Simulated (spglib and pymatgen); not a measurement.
## NdBr₂Cl structure problem

NdBr2Cl: monoclinic, a = 7.6953 Å, b = 4.3424 Å, c = 7.8608 Å, α = 90.00°, β = 118.78°, γ = 90.00°.

Task: Give the spacings of the planes (-2 1 2) and (3 -1 0) and the angle between them.

Result: d(-2 1 2) = 2.651 Å, d(3 -1 0) = 1.996 Å, angle between normals 130.5°; both lie in the zone [2 6 -1].

Task: Give the spacings of the planes (-2 1 3) and (323) and the angle between them.

Result: d(-2 1 3) = 2.202 Å, d(323) = 1.128 Å, angle between normals 61.1°; both lie in the zone [-3 15 -7].

Task: Compute d for (-1 3 1) and (-1 3 -1) and their interplanar angle.

Result: d(-1 3 1) = 1.415 Å, d(-1 3 -1) = 1.359 Å, angle between normals 23.1°; both lie in the zone [-3 -1 0].

Coordinates from mp-1220195 of the Materials Project (computed, not measured). Analysis: spglib and pymatgen, 0.01 Å.
